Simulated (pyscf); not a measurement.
Optimised with ωB97X-D3(BJ)/def2-SVP in PySCF.

SMILES: [F][Ga]([F])[Ga]([Cl])[Cl]
```xyz
6

F      1.0563     2.5604    -0.7462
Ga     1.0671     1.0318     0.0999
F      2.4714     0.8367     1.1209
Ga    -0.6587    -0.6270    -0.1114
Cl    -0.5964    -2.1426    -1.6076
Cl    -2.3449    -0.6752     1.1902
```
Charge 0, spin multiplicity 1.

Q: What is the homolytic dissociation enthalpy (298 K, ωB97M-D3(BJ)/def2-TZVP) of the Ga–Ga bond of F–Ga(F)–Ga(Cl)–Cl (SMILES [F][Ga]([F])[Ga]([Cl])[Cl]), to [F–Ga–F]• + [Cl–Ga–Cl]•?

A: Ga–Ga to [F–Ga–F]• + [Cl–Ga–Cl]•: 252.5 kJ/mol. The 7 functionals that were run give +239.7 (PBE) to +286.5 kJ/mol (ωB97X-D3(BJ)). The radicals are drawn with the spin at the cut bond; how far it spreads was not checked. Elements up to Kr have no core potential and no relativistic terms here.
